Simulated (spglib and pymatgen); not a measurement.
Simulated powder pattern, Cu Kα1, λ = 1.54056 Å (kinematic, ideal powder, no thermal factors, no anomalous dispersion; the 14 strongest lines at most, above 1 %, up to 2θ = 90°):

| 2θ (°) | I/Imax (%) |
|---|---|
| 30.79 | 11 |
| 36.56 | 35 |
| 40.10 | 74 |
| 42.47 | 11 |
| 43.29 | 100 |
| 44.04 | 84 |
| 45.69 | 16 |
| 48.52 | 16 |
| 50.73 | 12 |
| 68.20 | 27 |
| 70.46 | 21 |
| 74.53 | 26 |
| 77.70 | 24 |
| 86.59 | 9.9 |

**Question.** Which structure gives this pattern?
A. Zr2AlFe3, R-3m, hexagonal axes (No. 166), a = b = 5.0306 Å, c = 12.5868 Å, α = β = 90.00°, γ = 120.00°
B. ZrTiFe4, P-3m1 (No. 164), a = b = 4.9119 Å, c = 7.9367 Å, α = β = 90.00°, γ = 120.00°
C. ZrTi3As2, I4mm (No. 107), a = b = 3.7274 Å, c = 14.5972 Å, α = β = γ = 90.00°
D. Zr3TiFe8, R3m, hexagonal axes (No. 160), a = b = 4.9494 Å, c = 24.2205 Å, α = β = 90.00°, γ = 120.00°

**Answer.** B, ZrTiFe4, P-3m1 (No. 164), a = b = 4.9119 Å, c = 7.9367 Å, α = β = 90.00°, γ = 120.00°

Other candidates: Zr2AlFe3, DFT-relaxed, Materials Project mp-1215552; ZrTi3As2, DFT-relaxed, Materials Project mp-1215208; Zr3TiFe8, DFT-relaxed, Materials Project mp-1215395.

Coordinates from mp-1215291 of the Materials Project (computed, not measured). (spglib and pymatgen; tolerance 0.01 Å.)
